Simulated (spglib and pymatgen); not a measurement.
**Ba$_{2}$Cd(BO$_{3}$)$_{2}$: one structure**

Ba₂Cd(BO₃)₂: monoclinic, a = 9.8040 Å, b = 5.4045 Å, c = 6.7668 Å, α = 90.00°, β = 117.95°, γ = 90.00°.

Problem. Compute d for (-2 2 1) and (-1 3 1) and their interplanar angle.

Solution. d(-2 2 1) = 2.344 Å, d(-1 3 1) = 1.737 Å, angle between normals 18.5°; both lie in the zone [-1 1 -4].

Problem. Give the spacings of the planes (313) and (0 1 -1) and the angle between them.

Solution. d(313) = 1.326 Å, d(0 1 -1) = 4.009 Å, angle between normals 114.1°; both lie in the zone [-4 3 3].

Problem. Give the spacings of the planes (102) and (-2 2 1) and the angle between them.

Solution. d(102) = 2.488 Å, d(-2 2 1) = 2.344 Å, angle between normals 89.3°; both lie in the zone [-4 -5 2].

The structure is the DFT-relaxed one (GGA, GGA+U or r2SCAN) of Materials Project entry mp-1102943. (spglib and pymatgen; tolerance 0.01 Å.)
